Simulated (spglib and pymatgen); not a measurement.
# Cs₂KScF₆ in Fm-3m

Space group Fm-3m (No. 225); a = b = c = 9.3302 Å, α = β = γ = 90.00°

| atom | site | symmetry | x | y | z |
|---|---|---|---|---|---|
| K | 4b | m-3m | 0.5000 | 0.5000 | 0.5000 |
| Cs | 8c | -43m | 0.2500 | 0.2500 | 0.2500 |
| Sc | 4a | m-3m | 0.0000 | 0.0000 | 0.0000 |
| F | 24e | 4m.m | 0.0000 | 0.0000 | 0.2192 |

What layers does a cut along (211) meet, and what is the surface unit cell?

Surface mesh 6.597 Å × 16.160 Å, angle 90.0°, area 106.62 Å². The stacking repeats (up to a lateral shift) every 1.905 Å. Layers (atoms within 0.1 Å grouped), per mesh:

```csv
layer,height (Å),atoms,formal charge,gap to next (Å)
1,0.00,F2,-2,0.23
2,0.23,F2,-2,0.60
3,0.84,F,-1,0.23
4,1.07,Sc K Cs2,+6,0.23
5,1.30,F,-1,0.60
```

With formal charges Cs +1, K +1, Sc +3, F -1: the layers are charged, but a repeat unit that starts at layer 2 has no dipole, Tasker type II (non-polar for that cut).

The structure is the DFT-relaxed one (GGA, GGA+U or r2SCAN) of Materials Project entry mp-1113131. Analysis: spglib and pymatgen, 0.01 Å.
